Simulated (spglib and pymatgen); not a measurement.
**Cr3Se4: one structure**

An unreduced description of a crystal follows.

```
Cr3Se4
1.0
    6.90942     1.54554    -0.04337
    1.50654    -6.90693    -8.84934
   10.38841    -0.09037    -5.80953
Cr Se
3 4
Cartesian
 14.96668  -0.60904  -7.71869
  9.45327  -0.75790  -4.79123
 12.20997  -0.68347  -6.25496
  5.26175  -5.78518  -9.00530
 10.27633  -2.39832  -6.54443
 10.59949  -5.74426 -11.92118
 15.32700  -2.52961  -9.43808
```

Question: What is the symmetry of this crystal? Give space group, standard cell and sites.

Answer: Monoclinic, point group 2/m, Pearson symbol mS14; the primitive cell holds 7 atoms. Sites, in one of the equivalent choices of origin:

Space group C2/m (No. 12); a = 13.366 Å, b = 3.669 Å, c = 6.417 Å, α = 90.00°, β = 117.10°, γ = 90.00°

```csv
atom,site,symmetry,x,y,z
Cr,2d,2/m,0.0000,0.5000,0.5000
Cr,4i,m,0.2382,0.0000,0.2196
Se,4i,m,0.1346,0.0000,0.4786
Se,4i,m,0.3760,0.0000,0.0486
```

Coordinates from mp-27840 of the Materials Project (computed, not measured). By spglib and pymatgen, symprec 0.01 Å.
